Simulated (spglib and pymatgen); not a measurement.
Space group Amm2 (No. 38); a = 4.0905 Å, b = 4.0730 Å, c = 21.3628 Å, α = β = γ = 90.00°

```
atom  site  symmetry       x       y       z
----  ----  --------  ------  ------  ------
Y       2a       mm2  0.0000  0.0000  0.0029
Y       2a       mm2  0.0000  0.0000  0.6689
Cu      2b       mm2  0.5000  0.5000  0.7233
Ge      2a       mm2  0.0000  0.0000  0.2836
Ge      2a       mm2  0.0000  0.0000  0.3995
Ge      2b       mm2  0.5000  0.5000  0.0441
Ge      2b       mm2  0.5000  0.5000  0.6146
Ge      2b       mm2  0.5000  0.5000  0.4002
Ge      2b       mm2  0.5000  0.5000  0.2840
```

Do the factor-group analysis of the Γ-point phonons.

Point group mm2, 9 atoms in the primitive cell, 27 modes. Γ = 9A1 + 9B1 + 9B2. Acoustic: A1 + B1 + B2. IR active: 8A1 + 8B1 + 8B2. Raman active: 8A1 + 8B1 + 8B2. Silent: none. (Labels as in phonopy's character tables, standard setting.)

Which tensor components does the point group allow?


| Property | Value |
|---|---|
| Point group | mm2 |
| Centre of inversion | no |
| Chiral (Sohncke) group | no |
| Spontaneous polarisation | allowed, components z |
| Dielectric tensor | 3 independent; non-zero ε11, ε22, ε33 |
| Piezoelectric tensor | 5 independent; non-zero d15, d24, d31, d32, d33 |
| Elastic tensor | 9 independent; non-zero C11, C12, C13, C22, C23, C33, C44, C55, C66 |

(Cartesian frame: a along x, b in the xy plane; Voigt indices.)

Coordinates from mp-1079213 of the Materials Project (computed, not measured). (spglib and pymatgen; tolerance 0.01 Å.)
